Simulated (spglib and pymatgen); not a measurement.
```cif
data_F9Sc3
_chemical_formula_sum 'Sc3 F9'
_space_group_name_H-M_alt 'R32 :H'
_space_group_IT_number 155
_space_group_name_Hall 'R 3 2"'
_cell_length_a 5.74546
_cell_length_b 5.74546
_cell_length_c 7.06835
_cell_angle_alpha 90.000
_cell_angle_beta 90.000
_cell_angle_gamma 120.000
loop_
_atom_site_label
_atom_site_type_symbol
_atom_site_symmetry_multiplicity
_atom_site_Wyckoff_symbol
_atom_site_fract_x
_atom_site_fract_y
_atom_site_fract_z
_atom_site_occupancy
Sc1 Sc 3 a 0.00000 0.00000 0.00000 1
F1 F 9 e 0.51157 0.51157 0.50000 1
```

How many optical modes are there at Γ, of which symmetry, and which show in IR and Raman spectra?

Point group 32, 4 atoms in the primitive cell, 12 modes. Γ = A1 + 3A2 + 4E. Acoustic: A2 + E. IR active: 2A2 + 3E. Raman active: A1 + 3E. Silent: none. (Labels as in phonopy's character tables, standard setting.)

Can this crystal be polar, piezoelectric or chiral, and how many independent tensor components has it?


```
Item                                                                                                  Result
------------------------  ----------------------------------------------------------------------------------
Point group                                                                                               32
Centre of inversion                                                                                       no
Chiral (Sohncke) group                                                                                   yes
Spontaneous polarisation                                                                           forbidden
Dielectric tensor                                                      2 independent; non-zero ε11, ε22, ε33
Piezoelectric tensor                                         2 independent; non-zero d11, d12, d14, d25, d26
Elastic tensor            6 independent; non-zero C11, C12, C13, C14, C22, C23, C24, C33, C44, C55, C56, C66
```

(Cartesian frame: a along x, b in the xy plane; Voigt indices.)

The structure is the DFT-relaxed one (GGA, GGA+U or r2SCAN) of Materials Project entry mp-559092. Analysis: spglib and pymatgen, 0.01 Å.
